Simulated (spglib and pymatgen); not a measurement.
Space group Cmce (No. 64); a = 16.077 Å, b = 9.555 Å, c = 17.397 Å, α = β = γ = 90.00°

```
atom  site  symmetry       x       y       z
----  ----  --------  ------  ------  ------
Ba      8f       m..  0.0000  0.1774  0.4142
Ba      8d       2..  0.2176  0.0000  0.0000
Ca     16g         1  0.1342  0.0095  0.2285
Sn     16g         1  0.1188  0.3129  0.0932
Sn      8f       m..  0.0000  0.0684  0.0857
Sn     16g         1  0.2753  0.2359  0.1649
Sn      8f       m..  0.0000  0.2803  0.2179
```

Primitive lattice vectors (Å):
```
 8.0387  -4.7774   0.0000
 8.0387   4.7774   0.0000
 0.0000   0.0000  17.3967
```

**Question.** Compute the reciprocal basis b1, b2, b3 (a_i·b_j = 2π δ_ij).

**Answer.** rows in 1/Å:
```
 0.3908  -0.6576   0.0000
 0.3908   0.6576   0.0000
 0.0000   0.0000   0.3612
```

Zone volume 0.1856 Å⁻³.

**Question.** How many irreducible k-points remain of a Γ-centred 6×6×3 mesh, with time reversal?

**Answer.** 26 of 108.

Structure: Materials Project mp-583645, relaxed with DFT. By spglib and pymatgen, symprec 0.01 Å.
